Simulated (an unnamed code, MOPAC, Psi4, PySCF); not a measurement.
Gas-phase reaction in SMILES: C[SiH](C)[SiH2-] → [CH2-][SiH]([SiH3])C

Quantity: isomerisation energy (enthalpy at 298 K), in kcal/mol. Terms: 6-31G* and kin with 6d, 5d where marked; no dispersion term unless named; non-relativistic; LANL2DZ with its own core potentials from Na on; 6-311+G** with 5d, 6d on Na to Ar in the unnamed code; PM7 with its own dispersion and hydrogen-bond terms; valence correlation only; spin-orbit terms left out. CBS(X,Y): correlation extrapolated as X^-3; Hartree-Fock from the larger set. First-principles rows: single points at B3LYP-D3(BJ) geometries (unnamed code), with unscaled harmonic terms from B3LYP/6-31G* (unnamed code) at its own minima. Semi-empirical rows: MOPAC heats of formation at their own minima for 298 K. Sets without +, aug- or the D of def2-TZVPD hold no diffuse functions, which anions need.

Coupled cluster (unnamed code) is a level with limits of its own, used here on species with T1 under 0.025 (0.045 for open shells) and stable references: CCSD(T)/CBS(aug-cc-pV(T+d)Z,aug-cc-pV(Q+d)Z).

Value to compare with, CCSD(T)/CBS(aug-cc-pV(T+d)Z,aug-cc-pV(Q+d)Z) (unnamed code): 20.0 kcal/mol.

```tsv
level	program	isomerisation energy (enthalpy at 298 K) (kcal/mol)	difference
AM1	MOPAC	17.7	-2.3
PM7	MOPAC	41.3	21.3
HF/STO-3G	unnamed code	47.1	27.1
HF/3-21G	unnamed code	43.8	23.8
HF/LANL2DZ	unnamed code	33.0	13.0
PBE/LANL2DZ	unnamed code	28.2	8.2
BP86/def2-SVP	PySCF	24.6	4.6
B3LYP/6-31G*	unnamed code	27.0	7.0
B3LYP/6-31G**	unnamed code	26.8	6.8
B3LYP/6-311+G**	unnamed code	20.6	0.6
PBE0/6-311+G**	unnamed code	22.9	2.9
M06-2X/6-31G* (5d)	PySCF	29.3	9.3
wB97X-D/6-31G*	Psi4	29.4	9.4
B3LYP/def2-TZVPD	unnamed code	18.9	-1.1
PBE0/def2-TZVPD	unnamed code	21.3	1.3
```

Among the 13 habitual levels, HF/STO-3G lies farthest from CCSD(T)/CBS(aug-cc-pV(T+d)Z,aug-cc-pV(Q+d)Z) (unnamed code) (27.1 kcal/mol) and B3LYP/6-311+G** nearest (0.6); 12 of 13 lie above it, and their mean absolute difference is 10.5 kcal/mol, the median 8.2. One case shows no general order.

The levels are drawn from those run, B3LYP/6-31G* more often than the rest, none by its result; left out are runs that failed, that the program found above a lower state of the same kind, or whose <S^2> lies over 0.5 above the pure value.
